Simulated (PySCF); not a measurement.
Gas-phase reaction: GeH₃F + H → GeH₄ + F

Energies from PySCF, thermal terms from the rigid-rotor harmonic-oscillator model, ideal gas at 1 bar. † marks an energy on the PBE0/def2-TZVP geometry and frequencies. MP2 freezes the core. Open shells (unrestricted): H (multiplicity 2), F (multiplicity 2); the rest are closed-shell singlets. Spin-orbit splitting is ignored; it lowers the true energy and changes the entropy of F. B3LYP is the form with VWN-RPA correlation. Ge: all electrons, no relativistic terms. MP2 isn't extrapolated to the basis-set limit.

MP2/def2-SVP† gives ΔH°(298 K) = 188 kJ.

Task: What do PBE0/def2-SVP†, r2SCAN/def2-TZVP†, B3LYP/def2-TZVP† give?

Result: PBE0/def2-SVP†: 164 kJ; r2SCAN/def2-TZVP†: 174 kJ; B3LYP/def2-TZVP†: 164 kJ. For scale, ΔH°(298 K) is 188 kJ at this level, 172 kJ at ωB97M-V/def2-TZVP†, and runs from 87 to 232 kJ over the 20 levels computed.
